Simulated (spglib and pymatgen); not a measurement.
A powder of Al$_{7}$(CN)$_{3}$ is hexagonal.

Simulated powder pattern, Mo Kα, λ = 0.71073 Å (kinematic, ideal powder, no thermal factors, no anomalous dispersion; the 18 strongest lines at most, above 1 %, up to 2θ = 45°):

| 2θ (°) | I/Imax (%) |
|---|---|
| 14.50 | 15 |
| 14.56 | 84 |
| 14.72 | 9.7 |
| 15.37 | 21 |
| 15.84 | 15 |
| 16.40 | 14 |
| 17.04 | 44 |
| 17.74 | 67 |
| 17.84 | 46 |
| 22.08 | 28 |
| 25.25 | 100 |
| 27.30 | 37 |
| 29.27 | 9.6 |
| 31.03 | 13 |
| 31.09 | 52 |
| 37.53 | 12 |
| 40.42 | 10 |
| 44.50 | 13 |

Task: Assign Miller indices and find the cell.

Result: Centring P, a = b = 3.251 Å, c = 32.079 Å, α = β = 90.00°, γ = 120.00°. Lines: 14.50° (1 0 -1 0), 14.56° (1 0 -1 1), 14.72° (1 0 -1 2), 15.37° (1 0 -1 4), 15.84° (1 0 -1 5), 16.40° (1 0 -1 6), 17.04° (1 0 -1 7), 17.74° (1 0 -1 8), 17.84° (0 0 0 14), 22.08° (1 0 -1 13), 25.25° (1 1 -2 0), 27.30° (1 0 -1 18), 29.27° (2 0 -2 1), 31.03° (2 0 -2 8), 31.09° (1 1 -2 14), 37.53° (2 0 -2 18), 40.42° (2 1 -3 8), 44.50° (3 0 -3 0). The structure behind the pattern has space group P6₃mc (No. 186); the lines alone need not fix it.

Coordinates from mp-569102 of the Materials Project (computed, not measured). Worked out with spglib and pymatgen to 0.01 Å.
